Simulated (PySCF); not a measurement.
Gas-phase reaction: 2 InCl + F2 ⇌ 2 InF + 2 Cl

Computed with PySCF and rigid-rotor harmonic-oscillator thermochemistry at 1 bar. † marks an energy on the PBE0/def2-TZVP geometry and frequencies. CCSD(T) freezes the core. Open shells (unrestricted): Cl (multiplicity 2, electronic degeneracy 6); the rest are closed-shell singlets. Spin-orbit splitting is ignored; it lowers the true energy and changes the entropy of Cl. B3LYP is the form with VWN-RPA correlation. In: scalar-relativistic def2 core potential, no spin-orbit coupling. CCSD(T) isn't extrapolated to the basis-set limit; its ΔH°(298 K) is -57.1 kJ in def2-SVP and -40.1 kJ in def2-TZVPP. The harmonic model lacks anharmonicity and excited electronic states, which grow with temperature; levels with a mode under 35 cm⁻¹ are left out.

```tsv
level	ΔE electronic, kJ	ΔH°(298 K), kJ	ΔS°(298 K), J/K	ΔG°(1800 K), kJ
B3LYP/def2-TZVP†	-43	-44	110	-254
CCSD(T)/def2-SVP†	-56	-57	110	-267
CCSD(T)/def2-TZVPP†	-39	-40	110	-250
HF/def2-TZVP†	-193	-194	110	-404
M06-2X/def2-TZVP†	-30	-32	110	-242
PBE/def2-TZVP†	10	8	110	-202
PBE0/def2-QZVP†	-22	-23	110	-233
ωB97M-V/def2-TZVP†	-18	-20	110	-230
```
ΔH° is lowest at HF/def2-TZVP† and highest at PBE/def2-TZVP†. No reference value is set beside these.
